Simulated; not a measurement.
Reaction: CH3BF2O (SMILES COB(F)F) → BF2 (SMILES F[B]F, doublet) + CH3O (SMILES C[O], doublet) (the B-O bond breaks)
Each species at its own B3LYP-D3(BJ)/def2-TZVP minimum, one conformer.

Total energies in hartree. UHF or UKS for unpaired electrons; spin-orbit terms are left out. Cores are frozen in correlated methods. No relativity.

```tsv
species	HF/cc-pVTZ	CCSD(T)/cc-pVTZ	HF/cc-pVQZ	CCSD(T)/cc-pVQZ	CCSD(T)/cc-pVDZ	CCSDT(Q)/cc-pVDZ
1: CH3BF2O (SMILES COB(F)F)	-338.35078	-339.40033	-338.37732	-339.50691	-339.04567	-339.04807
2: BF2 (SMILES [B](F)F, doublet)	-223.70714	-224.29755	-223.72596	-224.36761	-224.06659	-224.06803
3: CH3O (SMILES [O]C, doublet)	-114.46570	-114.87469	-114.47449	-114.91011	-114.75483	-114.75595
```

Q: Work out the bond dissociation energy (electronic) in kcal/mol: take Hartree-Fock from cc-pVQZ, extrapolate the CCSD(T) correlation energy as X^-3 (X = 3, 4), and add CCSDT(Q) - CCSD(T) in cc-pVDZ. 1 hartree = 627.51 kcal/mol.

A: 
Species 1: correlation (64·(-1.12959) - 27·(-1.04955))/37 = -1.18800; step -0.00240; E1 = -338.37732 + (-1.18800) + (-0.00240) = -339.56772
Species 2: correlation (64·(-0.64165) - 27·(-0.59041))/37 = -0.67904; step -0.00144; E2 = -223.72596 + (-0.67904) + (-0.00144) = -224.40644
Species 3: correlation (64·(-0.43562) - 27·(-0.40899))/37 = -0.45505; step -0.00112; E3 = -114.47449 + (-0.45505) + (-0.00112) = -114.93066
-1·E1 +1·E2 +1·E3 = 0.23062 hartree = 144.7 kcal/mol.
